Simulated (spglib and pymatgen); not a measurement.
The cell below is in an arbitrary setting: basis, origin, orientation and order of atoms are not standard.

```yaml
crystal:
  lattice:
    - [11.29828, 13.54229, 6.65458]
    - [-9.25048, -19.39674, -12.20225]
    - [2.00146, -9.49206, -13.03166]
  atoms:
    - { symbol: As, position: [0.87011, 0.64237, 0.79865] }
    - { symbol: As, position: [0.87011, 0.83137, 0.17535] }
    - { symbol: As, position: [0.87011, 0.60457, 0.59825] }
    - { symbol: As, position: [0.87011, 0.34457, 0.96845] }
    - { symbol: As, position: [0.87011, 0.09327, 0.90935] }
    - { symbol: As, position: [0.87011, 0.38237, 0.16885] }
    - { symbol: As, position: [0.87011, 0.15557, 0.59175] }
    - { symbol: As, position: [0.87011, 0.89367, 0.85775] }
    - { symbol: Hf, position: [0.87011, 0.03577, 0.16265] }
    - { symbol: Hf, position: [0.87011, 0.80347, 0.37725] }
    - { symbol: Hf, position: [0.87011, 0.66427, 0.14355] }
    - { symbol: Hf, position: [0.87011, 0.15937, 0.21475] }
    - { symbol: Hf, position: [0.87011, 0.82757, 0.55235] }
    - { symbol: Hf, position: [0.87011, 0.95117, 0.60445] }
    - { symbol: Hf, position: [0.87011, 0.49347, 0.88355] }
    - { symbol: Hf, position: [0.87011, 0.32267, 0.62355] }
    - { symbol: Hf, position: [0.87011, 0.29087, 0.87875] }
    - { symbol: Hf, position: [0.87011, 0.69607, 0.88835] }
    - { symbol: Hf, position: [0.87011, 0.46437, 0.25005] }
    - { symbol: Hf, position: [0.87011, 0.99347, 0.88355] }
    - { symbol: Hf, position: [0.87011, 0.52257, 0.51705] }
    - { symbol: Hf, position: [0.87011, 0.18347, 0.38985] }
```

Problem. What is the symmetry of this crystal? Give space group, standard cell and sites.

Solution. Monoclinic, point group 2/m, Pearson symbol mS44; the primitive cell holds 22 atoms. Sites, in one of the equivalent choices of origin:

Space group C2/m (No. 12); a = 16.246 Å, b = 3.612 Å, c = 15.013 Å, α = γ = 90.00°, β = 104.41°

```
atom  site  symmetry       x       y       z
----  ----  --------  ------  ------  ------
Hf      2a       2/m  0.0000  0.0000  0.0000
Hf      2d       2/m  0.0000  0.5000  0.5000
Hf      4i         m  0.0692  0.5000  0.1708
Hf      4i         m  0.1963  0.0000  0.3100
Hf      4i         m  0.2926  0.5000  0.2026
Hf      4i         m  0.3374  0.0000  0.0291
Hf      4i         m  0.0029  0.0000  0.6659
Hf      4i         m  0.1786  0.0000  0.5423
As      4i         m  0.1742  0.0000  0.1111
As      4i         m  0.3744  0.0000  0.5998
As      4i         m  0.3703  0.0000  0.3379
As      4i         m  0.0640  0.0000  0.8511
```

The structure is the DFT-relaxed one (GGA, GGA+U or r2SCAN) of Materials Project entry mp-1192251. (spglib and pymatgen; tolerance 0.01 Å.)
